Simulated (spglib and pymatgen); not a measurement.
Space group Fm-3m (No. 225); a = 9.313 Å, b = 9.313 Å, c = 9.313 Å, α = 90.00°, β = 90.00°, γ = 90.00°

```tsv
atom	site	symmetry	x	y	z
Ti	4a	m-3m	0.0000	0.0000	0.0000
Tl	4b	m-3m	0.5000	0.5000	0.5000
Tl	8c	-43m	0.2500	0.2500	0.2500
F	24e	4m.m	0.0000	0.0000	0.2098
```

Question: List all atoms of the conventional cell.

Answer: 40 atoms, in fractional coordinates:

```
atom       x       y       z
----  ------  ------  ------
Ti    0.0000  0.0000  0.0000
Ti    0.0000  0.5000  0.5000
Ti    0.5000  0.0000  0.5000
Ti    0.5000  0.5000  0.0000
Tl    0.0000  0.0000  0.5000
Tl    0.0000  0.5000  0.0000
Tl    0.5000  0.0000  0.0000
Tl    0.5000  0.5000  0.5000
Tl    0.2500  0.2500  0.2500
Tl    0.2500  0.2500  0.7500
Tl    0.2500  0.7500  0.2500
Tl    0.2500  0.7500  0.7500
Tl    0.7500  0.2500  0.2500
Tl    0.7500  0.2500  0.7500
Tl    0.7500  0.7500  0.2500
Tl    0.7500  0.7500  0.7500
F     0.0000  0.0000  0.2098
F     0.0000  0.0000  0.7902
F     0.0000  0.2098  0.0000
F     0.0000  0.2902  0.5000
F     0.0000  0.5000  0.2902
F     0.0000  0.5000  0.7098
F     0.0000  0.7098  0.5000
F     0.0000  0.7902  0.0000
F     0.2098  0.0000  0.0000
F     0.2098  0.5000  0.5000
F     0.2902  0.0000  0.5000
F     0.2902  0.5000  0.0000
F     0.5000  0.0000  0.2902
F     0.5000  0.0000  0.7098
F     0.5000  0.2098  0.5000
F     0.5000  0.2902  0.0000
F     0.5000  0.5000  0.2098
F     0.5000  0.5000  0.7902
F     0.5000  0.7098  0.0000
F     0.5000  0.7902  0.5000
F     0.7098  0.0000  0.5000
F     0.7098  0.5000  0.0000
F     0.7902  0.0000  0.0000
F     0.7902  0.5000  0.5000
```

The structure is the DFT-relaxed one (GGA, GGA+U or r2SCAN) of Materials Project entry mp-15635. (spglib and pymatgen; tolerance 0.01 Å.)
